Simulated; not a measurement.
Breaking a bond: Be₂, singlet.

Methods: RCCSD(T) = CCSD(T) on RHF/cc-pVDZ, frozen core run with an electronic-structure code; MRCISD+Q = FIC MRCISD+Q on CASSCF(4,8)/cc-pVDZ, frozen core; NEVPT4(SD) = FIC NEVPT4(SD) on CASSCF(4,8)/cc-pVDZ, frozen core; RCCSDT = CCSDT on RHF/cc-pVDZ, frozen core; RCCSDT(Q) = CCSDT(Q) on RHF/cc-pVDZ, frozen core; RKS-B3LYP = unnamed code with restricted B3LYP/cc-pVDZ; UKS-B3LYP = unrestricted B3LYP/cc-pVDZ; RKS-CAM-B3LYP = restricted CAM-B3LYP/cc-pVDZ; UKS-CAM-B3LYP = unrestricted CAM-B3LYP/cc-pVDZ; RKS-PBE = restricted PBE/cc-pVDZ; UKS-PBE = unrestricted PBE/cc-pVDZ; FCI = full CI/cc-pVDZ, frozen core.

All curves are set to zero at 2.61 Å and compared with full CI in the same basis at 2.61, 2.65, 2.76, 2.91, 3.12, 3.42, 3.75, 4.17, 4.51, 5.03, 5.50, 6.23, 6.84, 7.52 Å.

Task: Order the methods by the spread of their error (largest minus smallest) over these points.

Result: RCCSDT(Q) has the smallest spread and RKS-PBE the largest. In order (kJ/mol): RCCSDT(Q) 0.25, RCCSDT 0.68, MRCISD+Q 1.29, NEVPT4(SD) 1.94, RCCSD(T) 2.66, RKS-CAM-B3LYP 4.24, UKS-CAM-B3LYP 6.02, RKS-B3LYP 15.51, UKS-B3LYP 15.56, UKS-PBE 36.47, RKS-PBE 36.47.

Errors against full CI at some of the points (kJ/mol):

```csv
method,3.12 Å,3.75 Å,5.03 Å,6.23 Å,7.52 Å
RCCSDT(Q),-0.2,-0.2,-0.2,-0.2,-0.3
RCCSDT,-0.4,-0.6,-0.7,-0.7,-0.7
MRCISD+Q,-0.3,-0.9,-1.2,-1.3,-1.3
NEVPT4(SD),-0.8,-1.5,-1.9,-1.9,-1.9
RCCSD(T),-1.3,-2.1,-2.6,-2.6,-2.7
RKS-CAM-B3LYP,-0.6,1.9,3.3,2.9,2.7
UKS-CAM-B3LYP,2.2,4.7,6.0,5.7,5.5
RKS-B3LYP,6.1,12.7,15.5,15.1,14.8
UKS-B3LYP,6.1,12.8,15.6,15.1,14.8
UKS-PBE,13.7,27.9,35.8,36.4,36.5
RKS-PBE,13.7,27.9,35.8,36.4,36.5
```

The unrestricted determinant behind UKS-B3LYP is spin-contaminated at 1.89 to 2.61 Å (<S²> up to 0.7, against 0.00 for a pure singlet). The unrestricted determinant behind UKS-CAM-B3LYP is spin-contaminated at 1.89 to 2.76 Å (<S²> up to 0.8, against 0.00 for a pure singlet). The unrestricted determinant behind UKS-PBE is spin-contaminated at 1.89 to 2.52 Å (<S²> up to 0.7, against 0.00 for a pure singlet). Also computed but left out beside FCI, since their determinant holds another spin at the minimum (<S²> over 0.7 above the pure value): UHF, UMP2, UCCSDT, UCCSDT(Q), UHF/6-31G*, UHF/STO-3G.
